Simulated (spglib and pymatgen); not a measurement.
The cell below is in an arbitrary setting: basis, origin, orientation and order of atoms are not standard.

```cif
data_Mg3
_chemical_formula_sum 'Mg3'
_space_group_name_H-M_alt 'P 1'
_space_group_IT_number 1
_cell_length_a 7.91646
_cell_length_b 15.50918
_cell_length_c 15.50918
_cell_angle_alpha 168.211
_cell_angle_beta 11.606
_cell_angle_gamma 159.757
loop_
_space_group_symop_operation_xyz
  'x, y, z'
loop_
_atom_site_label
_atom_site_type_symbol
_atom_site_fract_x
_atom_site_fract_y
_atom_site_fract_z
_atom_site_occupancy
Mg1 Mg 0.74120 0.63762 0.51176 1
Mg2 Mg 0.96313 0.41569 0.51176 1
Mg3 Mg 0.51926 0.85955 0.51176 1
```

Q: What is the symmetry of this crystal? Give space group, standard cell and sites.

A: Trigonal, point group -3m, Pearson symbol hR3; the primitive cell holds 3 atoms. Sites, in one of the equivalent choices of origin:

Space group R-3m, hexagonal axes (No. 166); a = 3.1854 Å, b = 3.1854 Å, c = 23.0996 Å, α = 90.00°, β = 90.00°, γ = 120.00°

```csv
atom,site,symmetry,x,y,z
Mg,3a,-3m,0.0000,0.0000,0.0000
Mg,6c,3m,0.0000,0.0000,0.2219
```

Coordinates from mp-1094122 of the Materials Project (computed, not measured). (spglib and pymatgen; tolerance 0.01 Å.)
